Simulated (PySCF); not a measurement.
Gas-phase reaction: TaOF3 + HOF + HF → TaF5 + H2O2

Energies from PySCF, thermal terms from the rigid-rotor harmonic-oscillator model, ideal gas at 1 bar. † marks an energy on the PBE0/def2-TZVP geometry and frequencies. All species are closed-shell singlets. B3LYP is the form with VWN-RPA correlation. Ta: scalar-relativistic def2 core potential, no spin-orbit coupling. TaOF3: computed as isolated molecules; such fragments, hydroxides, amides, oligomers or adducts are transient or little studied in the gas.

B3LYP/def2-TZVP† gives ΔH°(298 K) = -240 kJ.

**Question.** What do BLYP/def2-TZVP†, PBE0/def2-QZVP†, M06-2X/def2-TZVP† give?

**Answer.** BLYP/def2-TZVP†: -226 kJ; PBE0/def2-QZVP†: -247 kJ; M06-2X/def2-TZVP†: -250 kJ. For scale, ΔH°(298 K) is -240 kJ at this level, -256 kJ at ωB97M-V/def2-TZVP†, and runs from -514 to -214 kJ over the 18 levels computed.
